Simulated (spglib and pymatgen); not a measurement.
Given:

```xyz
12
Lattice="4.2702 -2.6530 0.0000 4.2702 2.6530 0.0000 -0.5896 0.0000 8.2771" Properties=species:S:1:pos:R:3 pbc="T T T"
K     -0.2948     0.0000     4.1386
Ta     0.0000     0.0000     0.0000
P      4.9614     0.0000     6.5758
P      2.9894     0.0000     1.7014
O      5.4615     0.0000     5.1769
O      2.4893     0.0000     3.1002
O      4.0746    -1.2544     6.9108
O      3.8763     1.2544     1.3663
O      3.8763    -1.2544     1.3663
O      4.0746     1.2544     6.9108
O      6.0914     0.0000     7.6750
O      1.8595     0.0000     0.6022
```

Problem. What is the symmetry of this crystal? Give space group, standard cell and sites.

Solution. Monoclinic, point group 2/m, Pearson symbol mS24; the primitive cell holds 12 atoms. Sites, in one of the equivalent choices of origin:

Space group C2/m (No. 12); a = 8.5404 Å, b = 5.3061 Å, c = 8.2981 Å, α = 90.00°, β = 94.07°, γ = 90.00°

```json
[
 {"atom": "K", "site": "2c", "symmetry": "2/m", "x": "0.5000", "y": "0.5000", "z": "0.5000"},
 {"atom": "Ta", "site": "2a", "symmetry": "2/m", "x": "0.0000", "y": "0.0000", "z": "0.0000"},
 {"atom": "P", "site": "4i", "symmetry": "m", "x": "0.3642", "y": "0.0000", "z": "0.2056"},
 {"atom": "O", "site": "4i", "symmetry": "m", "x": "0.3173", "y": "0.0000", "z": "0.3746"},
 {"atom": "O", "site": "8j", "symmetry": "1", "x": "0.4653", "y": "0.2364", "z": "0.1651"},
 {"atom": "O", "site": "4i", "symmetry": "m", "x": "0.2228", "y": "0.0000", "z": "0.0727"}
]
```

Structure: Materials Project mp-1211285, relaxed with DFT. Worked out with spglib and pymatgen to 0.01 Å.
